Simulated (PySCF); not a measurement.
Gas-phase reaction: 3 GeH₂F₂ → 2 GeH₃ + GeF₂ + 4 F

Method: PySCF energies plus ideal-gas RRHO corrections (1 bar). † marks an energy on the PBE0/def2-TZVP geometry and frequencies. MP2 freezes the core. Open shells (unrestricted): GeH₃ (multiplicity 2), F (multiplicity 2); the rest are closed-shell singlets. Spin-orbit splitting is ignored; it lowers the true energy and changes the entropy of F. Ge: all electrons, no relativistic terms. GeH₂F₂, GeH₃: computed as isolated molecules; such fragments, hydroxides, amides, oligomers or adducts are transient or little studied in the gas. MP2 isn't extrapolated to the basis-set limit.

MP2/def2-SVP† gives ΔH°(298 K) = 1916 kJ.

Problem. What do M06-2X/def2-TZVP†, ωB97M-V/def2-TZVP†, MP2/def2-TZVPP† give?

Solution. M06-2X/def2-TZVP†: 1955 kJ; ωB97M-V/def2-TZVP†: 1895 kJ; MP2/def2-TZVPP†: 2022 kJ. For scale, ΔH°(298 K) is 1916 kJ at this level, 1895 kJ at ωB97M-V/def2-TZVP†, and runs from 1299 to 2247 kJ over the 20 levels computed.
